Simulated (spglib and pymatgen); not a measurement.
Data:

```cif
data_La2MgO6V
_chemical_formula_sum 'La2 Mg1 V1 O6'
_space_group_name_H-M_alt 'P 1'
_space_group_IT_number 1
_cell_length_a 5.52166
_cell_length_b 5.52166
_cell_length_c 5.52166
_cell_angle_alpha 61.221
_cell_angle_beta 61.221
_cell_angle_gamma 61.221
loop_
_space_group_symop_operation_xyz
  'x, y, z'
loop_
_atom_site_label
_atom_site_type_symbol
_atom_site_fract_x
_atom_site_fract_y
_atom_site_fract_z
_atom_site_occupancy
La1 La 0.75102 0.75102 0.75102 1
La2 La 0.24898 0.24898 0.24898 1
Mg1 Mg 0.50000 0.50000 0.50000 1
V1 V 0.00000 0.00000 0.00000 1
O1 O 0.75759 0.31493 0.17123 1
O2 O 0.24241 0.68507 0.82877 1
O3 O 0.17123 0.75759 0.31493 1
O4 O 0.82877 0.24241 0.68507 1
O5 O 0.31493 0.17123 0.75759 1
O6 O 0.68507 0.82877 0.24241 1
```

Task: Reduce this cell to its standard setting and name the space group.

Result: Trigonal, point group -3, Pearson symbol hR10; the primitive cell holds 10 atoms. Sites, in one of the equivalent choices of origin:

Space group R-3, hexagonal axes (No. 148); a = b = 5.623 Å, c = 13.399 Å, α = β = 90.00°, γ = 120.00°

| atom | site | symmetry | x | y | z |
|---|---|---|---|---|---|
| La | 6c | 3. | 0.0000 | 0.0000 | 0.2490 |
| Mg | 3b | -3. | 0.0000 | 0.0000 | 0.5000 |
| V | 3a | -3. | 0.0000 | 0.0000 | 0.0000 |
| O | 18f | 1 | 0.2337 | 0.3237 | 0.0812 |

The structure is the DFT-relaxed one (GGA, GGA+U or r2SCAN) of Materials Project entry mp-1411395. By spglib and pymatgen, symprec 0.01 Å.
